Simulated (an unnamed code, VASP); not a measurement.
**Cross-check of AlSe (Al2Se2, 1 layer) between VASP and the unnamed code**

One calculation is typed for both programs; each brings its own data sets. How far apart do they land? Of the first pair: The structure shown is the start of the unnamed-code relaxation below; VASP solves that cell, so the two are compared at the walk's first step.

Program: the unnamed code. Level of theory: plane waves, with VASP 6.6.1 beside it; PBE. Results are calculated unless marked as measured.

**1. Set-up**

The cell holds 4 atoms: 2 Se and 2 Al. Its edges and angles: a = 3.806 Å, b = 3.806 Å, c = 19.540 Å, α = 90.0°, β = 90.0°, γ = 120.0°. Vacuum lies along c.

**2. The unnamed code: relaxation, PBE**

The unnamed code runs on its default PAW (the set named soft_2) files.

The two programs are compared at the cell with which this relaxation starts, whose forces are those of its first step.

input.yaml

```yaml
crystal:
  lattice:
    - [3.8064, 0.0, 0.0]
    - [-1.9032, 3.296439097, 0.0]
    - [0.0, 0.0, 19.5404147519]
  atoms:
    - { symbol: Se, position: [0.3333333333, 0.6666666667, 0.3838198982] }
    - { symbol: Al, position: [0.0, 0.0, 0.4380770564] }
    - { symbol: Al, position: [0.0, 0.0, 0.5619229436] }
    - { symbol: Se, position: [0.3333333333, 0.6666666667, 0.6161801018] }
kpoints:
  mp_grid: { grid: [12, 12, 1] }
hamiltonian:
  xc: pbe
scf:
  occupations: { method: fermi_dirac, width: 0.05 }
  convergence: { dr2_threshold: 1.0e-08 }
efield:
  axis: 3
  dipole_correction: true
  ramp_position: 0.97
  ramp_width: 0.04
relax:
  f_tol: 0.01
  cell: { fix: [c, alpha, beta] }
output:
  write_potential: true
  write_density: true
  volumetric_format: npy
```

Run with:

```bash
$ dft run input.yaml --threads 2 --pin off --max-ram 4096MiB --backend cpu --events-out ev --progress --plain --runs-dir out
```

Numbers of over 12 decimals in the logs are rounded to 6 here.

The program printed:

```text
Warning: relax.cell: scf.convergence.dr2_threshold = 1e-8 eV is looser than the 4e-10 eV advised for a relaxation that steers and ends on the stress (1e-10 eV for each atom of the cell: 4). What an SCF threshold leaves in a stress goes as its square root, and in the free energy as the threshold itself, and one threshold admits the most on a small cell: [figures from the program's tests cut] Set scf.convergence.dr2_threshold to 4e-10 eV or tighter. The threshold is an SCF's pass mark: one that does not reach it within its budget of iterations ends unconverged, or closes short of it on a stop that the run arms, and scf.convergence.dr2_threshold's page says what that costs each kind of run
Engine: dft, x86_64-unknown-linux-gnu
Pseudopotentials: kind: paw
Pseudopotential: Se, paw, valence charge 16, recommended cutoff 420 eV (normal), Se.paw
Pseudopotential: Al, paw, valence charge 3, recommended cutoff 420 eV (normal), Al.paw
Functional definition: PBE
  parameter kappa = 0.804
  parameter beta = 0.066725
  exchange = pbe_x(kappa = kappa, mu = beta*pi^2/3)
  correlation = pbe_c(beta = beta)
Crystal: 4 atoms, lattice volume = 245.185 Å³
Basis set: ecut = 420 eV, 4793 PW (Γ), exchange–correlation on 54×54×270 points (8 copies of the dense FFT grid, shifted against one another)
Bands: 23, of which v1, the nominal top of the filled ones, is band 19 counted from 1 (18 counted from 0)
Symmetry: 6 space group operations
k-points: 19 of 144 (time reversal used)
Non-local potential: Se, projectors of the file, l = 0: 2, l = 1: 2, l = 2: 3, l = 3: 1
Non-local potential: Al, projectors of the file, l = 0: 2, l = 1: 2, l = 2: 1
PAW form: soft (Blöchl's): semilocal exchange-correlation on the pseudo side does not see the compensation charge
PAW one-centre angular grid: Se, 590 points (default); XC on 64 Gauss nodes
PAW one-centre angular grid: Al, 110 points (default); XC on 64 Gauss nodes
Initial density: superposition of atomic densities (neutral atoms: chi_scale 0, normalization atom), corrected by the library's trained network
Initial wavefunctions: pseudopotential atomic-orbital guess
Functional: x = pbe(κ = 0.804, μ = 0.219515), c = pbe(β = 0.066725)
SCF iter   1: F=—  HF=-12015.871126 eV  |F-HF|=—  |Δ(HF+E_count)|=         —  Δρ=1.35e-3  dr2=9.28e-3  ethr=1.77e-3  p=-0.000 e·Å  D=-1.46e-4 V/Å  ΔV_dip=0.00 eV  dr2_dipole=2.05e-8  V_vac-E_F(+/−)=4.73/4.73 eV  ⟨swp⟩=8.4  Hψ=2434  notcnv=0
efield: sawtooth ramp at fractional position 0.9700 (set: `efield.ramp_position`, or a place that a band, a saddle search or an elastic batch's reference lends), width 0.0400; the density the first Hamiltonian is built on has a dipole p = -0.000 e·Å; the dipole correction subtracts the counter field D = -1.46e-4 V/Å, which shifts the + side's vacuum level by +0.00 eV against the − side's; the planar-averaged density in the ramp window peaks in size at 1.2e-5 e/Å³
preconditioner: auto → Resta (q_TF=auto, 2.000 Å⁻¹)  ε∞=2.2  [insulator: Δε(μ)=1.673 eV  Ē_g=9.022 eV  σ=0.050 eV  W_gap=1.00  n_scr=30 (ndim 8)  ℏωp=10.1 eV  f_vac=0.587  D(μ)=0.00/eV (n_scr^D=0)  ε∞_Penn≈2.2  vacuum switching on, ρ_ref=5.9e-3 e/Å³]
SCF iter   2: F=—  HF=-12015.871131 eV  |F-HF|=—  |Δ(HF+E_count)|=   4.96e-6  Δρ=4.85e-4  dr2=6.49e-4  ethr=2.44e-5  p=-0.000 e·Å  D=-7.06e-5 V/Å  ΔV_dip=0.00 eV  dr2_dipole=1.67e-8  V_vac-E_F(+/−)=4.70/4.70 eV  ⟨swp⟩=2.2  Hψ=798  notcnv=0
SCF iter   3: F=—  HF=-12015.871396 eV  |F-HF|=—  |Δ(HF+E_count)|=   2.65e-4  Δρ=2.56e-4  dr2=1.57e-4  ethr=1.71e-6  p=-0.000 e·Å  D=-1.36e-5 V/Å  ΔV_dip=0.00 eV  dr2_dipole=5.97e-9  V_vac-E_F(+/−)=4.71/4.71 eV  ⟨swp⟩=2.0  Hψ=580  notcnv=0
SCF iter   4: F=—  HF=-12015.871561 eV  |F-HF|=—  |Δ(HF+E_count)|=   1.65e-4  Δρ=4.94e-5  dr2=1.51e-5  ethr=4.12e-7  p=-0.000 e·Å  D=-5.09e-5 V/Å  ΔV_dip=0.00 eV  dr2_dipole=5.83e-8  V_vac-E_F(+/−)=4.71/4.71 eV  ⟨swp⟩=2.0  Hψ=605  notcnv=0
SCF iter   5: F=—  HF=-12015.871481 eV  |F-HF|=—  |Δ(HF+E_count)|=   7.97e-5  Δρ=1.26e-5  dr2=7.04e-7  ethr=3.97e-8  p=0.000 e·Å  D=4.60e-5 V/Å  ΔV_dip=-0.00 eV  dr2_dipole=1.01e-7  V_vac-E_F(+/−)=4.71/4.71 eV  ⟨swp⟩=2.0  Hψ=572  notcnv=0
SCF iter   6: F=—  HF=-12015.871503 eV  |F-HF|=—  |Δ(HF+E_count)|=   2.14e-5  Δρ=7.43e-6  dr2=9.52e-7  ethr=1.85e-9  p=-0.000 e·Å  D=-1.20e-4 V/Å  ΔV_dip=0.00 eV  dr2_dipole=4.07e-7  V_vac-E_F(+/−)=4.71/4.71 eV  ⟨swp⟩=2.7  Hψ=835  notcnv=0
SCF iter   7: F=—  HF=-12015.871503 eV  |F-HF|=—  |Δ(HF+E_count)|=   1.62e-7  Δρ=1.47e-6  dr2=1.04e-8  ethr=1.85e-9  p=-0.000 e·Å  D=-2.37e-6 V/Å  ΔV_dip=0.00 eV  dr2_dipole=1.66e-9  V_vac-E_F(+/−)=4.71/4.71 eV  ⟨swp⟩=2.0  Hψ=528  notcnv=0
[...]
SCF iter   4: F=—  HF=-12016.037640 eV  |F-HF|=—  |Δ(HF+E_count)|=   2.23e-5  Δρ=4.84e-6  dr2=7.69e-8  ethr=7.11e-9  p=0.000 e·Å  D=3.64e-7 V/Å  ΔV_dip=-0.00 eV  dr2_dipole=4.03e-11  V_vac-E_F(+/−)=4.79/4.79 eV  ⟨swp⟩=2.1  Hψ=590  notcnv=0
SCF iter   5: F=-12016.037641 eV  HF=-12016.037641 eV  |F-HF|=1.98e-9  |Δ(HF+E_count)|=   5.89e-8  Δρ=7.44e-7  dr2=2.09e-9  ethr=2.63e-11  p=0.000 e·Å  D=4.34e-6 V/Å  ΔV_dip=-0.00 eV  dr2_dipole=3.38e-10  V_vac-E_F(+/−)=4.79/4.79 eV  ⟨swp⟩=9.0  Hψ=2749  notcnv=0
SCF 4 converged in 5 iterations: F = -12016.037641 eV  dr2 = 2.09e-9
relax step   4: F+E_penalty+E_count = -12016.03764055 eV  Δ(F+E_penalty+E_count) = -2.501e-4 eV  max|allowed force component| = 5.642e-3 eV/Å  Δτ_max = 0.0045 Å  P = -0.005 GPa  Ω = 241.290 Å³  energy of the carried Pulay correction = +2.259e-4 eV  fix = [c, alpha, beta]  reactions: c +0.012 GPa  (5 SCF iters, accepted)
Initial wavefunctions: pseudopotential atomic-orbital guess (no wavefunctions were taken with the density)
iter 1 solved again at ethr=2.88e-7 eV; its pass at ethr=3.10e-3 eV (dr2=1.09e-4 eV) is discarded
SCF iter   1: F=—  HF=-12016.037340 eV  |F-HF|=—  |Δ(HF+E_count)|=         —  Δρ=5.73e-6  dr2=2.35e-8  ethr=2.88e-7  p=0.000 e·Å  D=4.34e-6 V/Å  ΔV_dip=-0.00 eV  dr2_dipole=2.97e-10  V_vac-E_F(+/−)=4.79/4.79 eV  ⟨swp⟩=4.1  Hψ=3618  notcnv=0
efield: sawtooth ramp at fractional position 0.9700 (set: `efield.ramp_position`, or a place that a band, a saddle search or an elastic batch's reference lends), width 0.0400; the density the first Hamiltonian is built on has a dipole p = 0.000 e·Å; the dipole correction subtracts the counter field D = 4.34e-6 V/Å, which shifts the + side's vacuum level by -0.00 eV against the − side's; the planar-averaged density in the ramp window peaks in size at 1.8e-6 e/Å³
eigensolver tolerance schedule: the retry pair's looser diagonalisation over-reported the residual by 4647.13 of it (diagonalisation noise at 0.76 of the residual, at the tolerance the schedule requests for it); recorded, not acted on — ethr = c·dr2/N_el stays at c = 1.0e-1
preconditioner: auto → Resta (q_TF=auto, 2.005 Å⁻¹)  ε∞=2.3  [insulator: Δε(μ)=2.018 eV  Ē_g=8.837 eV  σ=0.050 eV  W_gap=1.00  n_scr=30 (ndim 8)  ℏωp=10.1 eV  f_vac=0.568  D(μ)=0.00/eV (n_scr^D=0)  ε∞_Penn≈2.3  vacuum switching on, ρ_ref=5.7e-3 e/Å³]
SCF iter   2: F=—  HF=-12016.037437 eV  |F-HF|=—  |Δ(HF+E_count)|=   9.62e-5  Δρ=3.02e-6  dr2=1.19e-8  ethr=6.19e-11  p=-0.000 e·Å  D=-3.36e-7 V/Å  ΔV_dip=0.00 eV  dr2_dipole=1.18e-10  V_vac-E_F(+/−)=4.79/4.79 eV  ⟨swp⟩=3.8  Hψ=999  notcnv=0
SCF iter   3: F=-12016.037437 eV  HF=-12016.037437 eV  |F-HF|=7.83e-9  |Δ(HF+E_count)|=   2.77e-8  Δρ=1.46e-6  dr2=1.95e-9  ethr=2.63e-11  p=0.000 e·Å  D=2.85e-6 V/Å  ΔV_dip=-0.00 eV  dr2_dipole=7.95e-11  V_vac-E_F(+/−)=4.79/4.79 eV  ⟨swp⟩=11.7  Hψ=2971  notcnv=0
SCF 5 converged in 3 iterations: F = -12016.037437 eV  dr2 = 1.95e-9
relax step   5: F+E_penalty+E_count = -12016.03743654 eV  Δ(F+E_penalty+E_count) = +2.040e-4 eV  max|allowed force component| = 5.628e-3 eV/Å  Δτ_max = 0.0000 Å  P = -0.006 GPa  Ω = 241.290 Å³  fix = [c, alpha, beta]  reactions: c +0.012 GPa  stress off target by 1.51e-2 GPa on what of the cell is left free  SCF on the basis re-selected at this cell (its energy is not comparable with the rows above)  (3 SCF iters)
basis re-selected at this cell: Δ(F+E_penalty+E_count) = +2.040e-4 eV, ΔP = -0.001 GPa vs the last step (what re-selecting the basis moved, of the pressure what is left beyond the Pulay correction that the steps carried, after the strain that the cell walked since its last selection, with what the two solves' SCF thresholds leave and, on support functions, any second-order correction that the steps lacked; it is no m [...]
WARN: The output density's exchange-correlation potential varies sharply where the density is thin. Do not read a vacuum level from v_tot or v_xc, or from such a field of the output density. On a cell that repeats whose density bears no net charge and no dipole along the vacuum's axis use v_es (v_loc + v_h of the components); under efield.dipole_correction with no amplitude use v_es + v_field, which holds any externa [...]
SCF converged after 3 iterations
Free energy (F): -12016.037437 eV
Harris-Foulkes:  -12016.037437 eV  (|F-HF|=7.83e-9)
Internal energy: -12016.037437 eV  (E = F + TS)
E sigma→0 (E₀):  -12016.037437 eV
Fermi energy:    -0.241033 eV
Dipole field:    D = -0.000008 V/Å  (p = -0.000011 e·Å, saw-weighted, corrected)
Work function:   Φ+ = 4.7861 eV   Φ− = 4.7859 eV
Levels:          The Fermi level and band energies are counted from a zero that moves with the ramp; work functions are not
--- Per-component energies (eV) ---
  E_band       = -1070.318892
  E_kinetic    = 281.250113
  E_local      = -17650.610900  (includes V_loc(G=0)·N_el)
  E_nonlocal   = -1171.267819
  E_hartree    = 8645.870400
  E_xc         = -286.984387
  E_vxc        = -252.973834  (∫ρ·V_xc dr)
  E_paw        = -4756.775742  (= ΣΔE_a)
  E_vpaw       = 431.541737  (= ΣTr[D̂ρ^β])
  E_aug_tail   = -0.001193  (compensation charges beyond the density's cutoff)
  E_efield     = 0.000000  (sawtooth field / dipole correction)
  E_vefield    = 0.000060  (∫n·V_field dr)
  E_ewald      = 2922.482092
  E_smearing   = -0.000000  (= −TS)
  E_closure    = 0.000000  (closes the sum)
  Σ components = -12016.037437   (vs F -12016.037437, Δ=0.00e0)
--- Forces (eV/Å), atoms counted from 1 ---
  atom   1  Se    -0.00000000    -0.00000000    -0.00074571
  atom   2  Al     0.00000000     0.00000000    -0.00562700
  atom   3  Al     0.00000000     0.00000000     0.00562000
  atom   4  Se    -0.00000000    -0.00000000     0.00075600
  max |Σ_I F_I| component: 3.29e-6 eV/Å
--- Stress (GPa, compression-positive) ---
       -0.015091       0.000000       0.000000
       -0.000000      -0.015091       0.000000
        0.000000       0.000000       0.011988
  P = ⅓ Tr σ = -0.0061 GPa (-0.061 kbar)
--- Band table (eV; the first three rows and the last of 19) ---
  k-point 0: bands = [... 15 lower, -2.1018, -2.0337, -2.0337, -1.4457, 1.4604, 2.1550, 3.7002, 3.7002]
  k-point 1: bands = [... 15 lower, -2.5044, -2.2007, -2.1259, -1.3601, 1.8949, 2.5466, 3.3647, 3.8277]
  k-point 2: bands = [... 15 lower, -3.3152, -2.4465, -2.3571, -1.2968, 2.3174, 2.4856, 3.7050, 4.0267]
  k-point 18: bands = [... 15 lower, -4.8947, -3.3833, -2.7481, -2.2561, 0.8132, 2.9026, 2.9534, 4.0139]
--- Relaxed structure (4 steps of the walk, 4 accepted, 1 SCFs on fresh bases) ---
  F+E_penalty+E_count = -12016.03743654 eV   max|allowed force component| = 5.628e-3 eV/Å   (the final SCF, on the basis selected at the relaxed cell)
  cell:  # Å, volume = 241.2897 Å³
    - [3.776045, -1.1233563726748728e-18, 0]
    - [-1.888023, 3.270151, 0]
    - [0, 0, 19.5404147519]
  atoms:
    - { symbol: Se, position: [0.333333, 0.666667, 0.374225] }
    - { symbol: Al, position: [-8.048052815518261e-19, -2.775557561562892e-17, 0.433841] }
    - { symbol: Al, position: [8.048029955784106e-19, -2.775557561562892e-17, 0.566159] }
    - { symbol: Se, position: [0.333333, 0.666667, 0.625775] }
```

Elapsed: 13 s, on 2 threads of Intel Xeon Platinum 8559C (Emerald Rapids), shared host; peak memory 0.54 GiB.

[end of part 1 of 2]

[Lines on the potential files, build, host, timing and source positions are cut from VASP's logs without a mark.]

[Logs are printed without paths, hosts, clocks, repeated set-up lines and the standing remarks that a program may print on its own settings, such as how far it seeks lower states.]

[Hosts, paths, dates, database ids (printed as entryN), source tags and the programs' standing remarks are cut or masked in the printed files.]

[VASP runs that did not converge can be left out without a line of their own.]
